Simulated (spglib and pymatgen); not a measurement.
Input:

```xyz
9
Lattice="6.8425 0.0000 0.0000 -3.4213 5.9258 0.0000 0.0000 0.0000 3.4078" Properties=species:S:1:pos:R:3 pbc="T T T"
Hf     1.4004     2.4255     1.7039
Hf    -2.0209     3.5003     1.7039
Hf     4.0418     0.0000     1.7039
Al     2.5657     4.4440     0.0000
Al    -0.8555     1.4818     0.0000
Al     1.7110     0.0000     0.0000
Ni     3.4213     1.9753     0.0000
Ni     0.0000     3.9505     0.0000
Ni     0.0000     0.0000     1.7039
```

**Question.** What is the symmetry of this crystal? Give space group, standard cell and sites.

**Answer.** Hexagonal, point group -6m2, Pearson symbol hP9; the primitive cell holds 9 atoms. Sites, in one of the equivalent choices of origin:

Space group P-62m (No. 189); a = b = 6.843 Å, c = 3.408 Å, α = β = 90.00°, γ = 120.00°

```tsv
atom	site	symmetry	x	y	z
Hf	3g	m2m	0.4093	0.4093	0.5000
Al	3f	m2m	0.0000	0.2501	0.0000
Ni	2c	-6..	0.3333	0.6667	0.0000
Ni	1b	-62m	0.0000	0.0000	0.5000
```

Coordinates from mp-1078767 of the Materials Project (computed, not measured). By spglib and pymatgen, symprec 0.01 Å.
